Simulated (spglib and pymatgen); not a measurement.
```
CELL_PARAMETERS angstrom
      2.67753    -2.68006     0.00000
      2.67753     2.68006     0.00000
     -1.51535     0.00000     7.20002
ATOMIC_POSITIONS crystal
  Nd 0.93009 0.07647 0.45097
  Nd 0.07647 0.93009 0.95097
  Co 0.37501 0.51711 0.25765
  Co 0.51711 0.37501 0.75765
  C  0.59627 0.44487 0.02551
  C  0.44487 0.59627 0.52551
  C  0.49359 0.85459 0.67887
  C  0.85459 0.49359 0.17887
```

Question: Compute the reciprocal basis b1, b2, b3 (a_i·b_j = 2π δ_ij).

Answer: rows in 1/Å:
```
 1.1733  -1.1722   0.2469
 1.1733   1.1722   0.2469
 0.0000   0.0000   0.8727
```

Zone volume 2.400 Å⁻³.

Question: How many irreducible k-points remain of a Γ-centred 12×12×6 mesh, with time reversal?

Answer: 242 of 864.

Structure: Materials Project mp-8761, relaxed with DFT. Analysis: spglib and pymatgen, 0.01 Å.
